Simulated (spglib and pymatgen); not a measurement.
## K(OsO3)2: one structure

K(OsO3)2: triclinic, a = 5.6135 Å, b = 6.4657 Å, c = 7.2623 Å, α = 65.38°, β = 70.59°, γ = 75.60°.

Task: Compute d for (-1 2 1) and (-1 2 2) and their interplanar angle.

Result: d(-1 2 1) = 2.414 Å, d(-1 2 2) = 2.124 Å, angle between normals 19.1°; both lie in the zone [210].

Task: Give the spacings of the planes (230) and (311) and the angle between them.

Result: d(230) = 1.668 Å, d(311) = 1.860 Å, angle between normals 48.2°; both lie in the zone [3 -2 -7].

Task: Compute d for (032) and (2 -2 1) and their interplanar angle.

Result: d(032) = 2.019 Å, d(2 -2 1) = 1.742 Å, angle between normals 127.7°; both lie in the zone [7 4 -6].

Structure: Materials Project mp-554461, relaxed with DFT. (spglib and pymatgen; tolerance 0.01 Å.)
